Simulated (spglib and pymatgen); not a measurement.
The cell below is in an arbitrary setting: basis, origin, orientation and order of atoms are not standard.

```
Sm5Rh4
1.0
    0.00000     0.00000     7.58280
    7.43087   -14.71723     7.58280
    0.00000    14.71723     0.00000
Rh Sm
16 20
Direct
  0.00747   0.93794   0.73263
  0.40196   0.58952   0.88421
  0.29915   0.43794   0.23263
  0.10395   0.95419   0.03784
  0.81121   0.31315   0.31888
  0.60150   0.08952   0.38421
  0.17017   0.45419   0.95992
  0.51320   0.67782   0.47251
  0.17017   0.45419   0.53784
  0.74499   0.81315   0.39680
  0.74499   0.81315   0.81888
  0.61601   0.82940   0.12409
  0.90769   0.32940   0.62409
  0.10395   0.95419   0.45992
  0.31366   0.17782   0.97251
  0.81121   0.31315   0.89680
  0.96526   0.79466   0.21738
  0.14804   0.95622   0.25091
  0.64755   0.12379   0.07607
  0.79314   0.81112   0.60581
  0.28737   0.62379   0.57607
  0.94990   0.47268   0.39540
  0.26761   0.14355   0.59583
  0.96526   0.79466   0.96132
  0.62779   0.64355   0.78065
  0.62792   0.29466   0.71738
  0.26761   0.14355   0.28065
  0.12202   0.45622   0.75091
  0.94990   0.47268   0.13934
  0.62792   0.29466   0.46132
  0.28737   0.62379   0.26089
  0.62779   0.64355   0.09583
  0.64755   0.12379   0.76089
  0.28724   0.97268   0.63934
  0.28724   0.97268   0.89540
  0.76712   0.31112   0.10581
```

Task: Reduce this cell to its standard setting and name the space group.

Result: Orthorhombic, point group mmm, Pearson symbol oP36; the primitive cell holds 36 atoms. Sites, in one of the equivalent choices of origin:

Space group Pnma (No. 62); a = 7.4309 Å, b = 14.7172 Å, c = 7.5828 Å, α = β = γ = 90.00°

```json
[
 {"atom": "Sm", "site": "8d", "symmetry": "1", "x": "0.1610", "y": "0.6220", "z": "0.3313"},
 {"atom": "Sm", "site": "8d", "symmetry": "1", "x": "0.4901", "y": "0.0924", "z": "0.3199"},
 {"atom": "Sm", "site": "4c", "symmetry": ".m.", "x": "0.1774", "y": "0.2500", "z": "0.4870"},
 {"atom": "Rh", "site": "8d", "symmetry": "1", "x": "0.1795", "y": "0.0390", "z": "0.5331"},
 {"atom": "Rh", "site": "4c", "symmetry": ".m.", "x": "0.0442", "y": "0.2500", "z": "0.9002"},
 {"atom": "Rh", "site": "4c", "symmetry": ".m.", "x": "0.3043", "y": "0.2500", "z": "0.1458"}
]
```

Coordinates from mp-1196525 of the Materials Project (computed, not measured). Analysis: spglib and pymatgen, 0.01 Å.
